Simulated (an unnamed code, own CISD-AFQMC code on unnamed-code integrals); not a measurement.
HClGe, SMILES `[Cl][GeH]` (lower singlet) (charge 0, multiplicity 1). This singlet lies 1.69 eV below the relaxed triplet at the level composite: frozen-core CCSD(T) with HF/cc-pVQZ and the correlation energy extrapolated as X^-3 from cc-pVTZ and cc-pVQZ, plus CCSDT(Q) minus CCSD(T) in cc-pVDZ // PBE0-D3(BJ)/def2-TZVP (unnamed code).

Cartesian coordinates (Å):
```xyz
3

Cl     1.5495    -0.3189     0.0000
Ge    -0.3158     0.8150     0.0000
H     -1.2337    -0.4961     0.0000
```
Charge 0, spin multiplicity 1.

Frozen-core correlation energies in cc-pVDZ at a geometry from PBE0-D3(BJ)/def2-TZVP, on an HF energy of -2535.43554 Ha (<S^2> = 0.00, restricted and unstable towards unrestricted orbitals). Wave-function levels are from the unnamed code, the walk from an own CISD-AFQMC code on the unnamed code integrals (time step 0.005/Ha, trial state from CCSD amplitudes, largest double 0.07).

```
level     correlation energy (mHa)
--------  ------------------------
MP2                         -226.9
CCSD                        -256.2
CCSD(T)                     -263.0
CCSDT(Q)                    -264.1
```

Question: What correlation energy does phaseless AFQMC give, and where does it lie among these levels?

Answer: -264.1 ± 0.4 mHa (one standard error). AFQMC minus each level: MP2 -37.2 mHa, CCSD -7.9 mHa, CCSD(T) -1.1 mHa, CCSDT(Q) +0.0 mHa.
